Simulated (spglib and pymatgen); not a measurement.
# Ce3Ga: a form to analyse

A powder of Ce₃Ga is hexagonal.

Simulated powder pattern, Mo Kα, λ = 0.71073 Å (kinematic, ideal powder, no thermal factors, no anomalous dispersion; the 18 strongest lines at most, above 1 %, up to 2θ = 45°):

```
2θ (°)  I/Imax (%)
------  ----------
10.64           10
13.98           24
16.08           24
16.14          100
18.53          4.6
21.37           16
22.55          4.2
24.34           20
24.63          4.1
28.07           21
29.31           22
29.35           16
31.85          3.7
32.61          3.7
37.49          7.4
38.48           11
41.01          7.5
43.46          6.3
```

Task: Assign Miller indices and find the cell.

Result: Centring P, a = 6.7421 Å, b = 6.7421 Å, c = 5.0818 Å, α = 90.00°, β = 90.00°, γ = 120.00°. Lines: 10.64° (1 0 -1 1), 13.98° (2 0 -2 0), 16.08° (0002), 16.14° (2 0 -2 1), 18.53° (2 1 -3 0), 21.37° (2 0 -2 2), 22.55° (3 0 -3 1), 24.34° (2 2 -4 0), 24.63° (2 1 -3 2), 28.07° (2 0 -2 3), 29.31° (2 2 -4 2), 29.35° (4 0 -4 1), 31.85° (3 2 -5 1), 32.61° (4 0 -4 2), 37.49° (4 0 -4 3), 38.48° (4 2 -6 1), 41.01° (2 2 -4 4), 43.46° (2 0 -2 5)+(4 3 -7 0). The structure behind the pattern has space group P6₃/mmc (No. 194); the lines alone need not fix it.

Structure: Materials Project mp-1183742, relaxed with DFT. Worked out with spglib and pymatgen to 0.01 Å.
